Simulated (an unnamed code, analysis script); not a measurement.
## SrMn2As2: anisotropy, cost against accuracy: cost of one run

unnamed code; unnamed-code DFT on spinors with self-consistent spin-orbit coupling, moments typed along an axis; LDA, PAW set soft_1; PAW set soft_1. The cell holds 5 atoms.

Contents of input.yaml:

```yaml
crystal:
  lattice:
    - [4.0763099881, 0.0, 0.0]
    - [-2.0381549941, 3.5301880034, 0.0]
    - [0.0, 0.0, 7.351467]
  atoms:
    - { symbol: Sr, position: [0.0, 0.0, 0.0] }
    - { symbol: Mn, position: [0.66666667, 0.33333333, 0.387683], spin: 3.13, spin_axis: [1.0, 0.0, 0.0] }
    - { symbol: Mn, position: [0.33333333, 0.66666667, 0.612317], spin: 3.13, spin_axis: [-1.0, 0.0, 0.0] }
    - { symbol: As, position: [0.66666667, 0.33333333, 0.717957] }
    - { symbol: As, position: [0.33333333, 0.66666667, 0.282043] }
kpoints:
  mp_grid: { grid: [8, 8, 4] }
hamiltonian:
  xc: lda
  pseudopotentials: { kind: paw_fr, paw: { folder: soft_1 }, xc_functional: pbe }
scf:
  occupations: { method: fermi_dirac, width: 0.05 }
  max_iter: 120
  convergence: { dr2_threshold: 1.0e-08 }
  lower_state_search: "off"
basis:
  ecutwfc: 420.0
magnetization:
  noncollinear: true
  spin_orbit: true
output:
  hubbard: { sites: [{ species: Mn, l: d }] }
```

Started as:

```console
$ dft run input.yaml --threads 1 --pin off --max-ram 2048MiB --backend cpu --events-out ev --progress --plain --runs-dir out
```

For reference, a run of the same kind (5 atoms, 52 k-points, 84 bands, 2,053 plane waves and two-component spinors; 16 SCF cycles) took 3.5 min and 1.1 GiB on the same hardware.

What time and memory should one allow on 1 thread of Arm Neoverse V2, shared host?

A cutoff of 420 eV is a sphere of radius 10.5 Å⁻¹, so a cell of 106 Å³ holds about V·G³/6π² = 2,067 plane waves. Symmetry cuts the 8×8×4 mesh from 256 to 144 points. The run has 144 k-points, 84 bands, 2,053 plane waves and two-component spinors. Taking the work of a cycle as k-points × spins × bands × plane waves, that is 2.8 times the reference, or 9.7 min at the reference's 16 cycles. The run needed 18 SCF cycles, which makes it about 11 min. One copy of the wavefunctions takes 0.74 GiB at 16 bytes a coefficient, against 0.27 GiB in the reference; grids, projectors and work arrays come on top. Measured: about 11 min, with a peak of 1.8 GiB. The estimate holds within 25 %.

[Logs and program files are shortened in this print: banners, set-up blocks, solver, clock and traceback lines can be left out without a mark of their own.]

[Logs are printed without paths, hosts, clocks, repeated set-up lines and the standing remarks that a program may print on its own settings, such as how far it seeks lower states.]

[Hosts, paths, dates, database ids (printed as entryN), source tags and the programs' standing remarks are cut or masked in the printed files.]
